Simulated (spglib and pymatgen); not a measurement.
Total pair distribution g(r) of the ideal crystal, all pairs weighted alike, broadened by a Gaussian of σ = 0.08 Å:

```
r (Å)  g(r)
-----  ----
1.8    0.00
1.9    0.12
2.0    1.43
2.1    3.59
2.2    1.90
2.3    0.21
2.4    0.00
2.5    0.00
2.6    0.07
2.7    0.75
2.8    2.06
2.9    3.33
3.0    3.81
3.1    1.83
3.2    0.29
3.3    0.01
3.4    0.01
3.5    0.16
3.6    0.91
3.7    1.15
3.8    0.92
3.9    1.11
4.0    0.80
4.1    0.85
4.2    0.76
4.3    0.53
4.4    0.14
4.5    0.09
4.6    0.75
4.7    1.83
4.8    1.48
4.9    1.02
5.0    1.35
5.1    2.36
5.2    1.92
5.3    0.47
5.4    0.15
5.5    1.06
5.6    2.29
5.7    1.75
5.8    0.83
5.9    0.76
6.0    0.55
```

Question: Pick the candidate that matches the pair distribution.
(A) TiO2, I4₁/amd, origin choice 1 (No. 141), a = b = 3.7825 Å, c = 9.6150 Å, α = β = γ = 90.00°
(B) TiO2, P2₁/c (No. 14), a = 4.8127 Å, b = 4.8719 Å, c = 5.0410 Å, α = γ = 90.00°, β = 99.86°
(C) TiO, P-62m (No. 189), a = b = 4.9891 Å, c = 2.8733 Å, α = β = 90.00°, γ = 120.00°
(D) Ti3O, P-31c (No. 163), a = b = 5.1373 Å, c = 9.4829 Å, α = β = 90.00°, γ = 120.00°

Answer: D, Ti3O, P-31c (No. 163), a = b = 5.1373 Å, c = 9.4829 Å, α = β = 90.00°, γ = 120.00°

Other candidates: TiO2, DFT-relaxed, Materials Project mp-390; TiO, DFT-relaxed, Materials Project mp-1071163; TiO2, DFT-relaxed, Materials Project mp-430.

Structure: Materials Project mp-2591, relaxed with DFT. By spglib and pymatgen, symprec 0.01 Å.
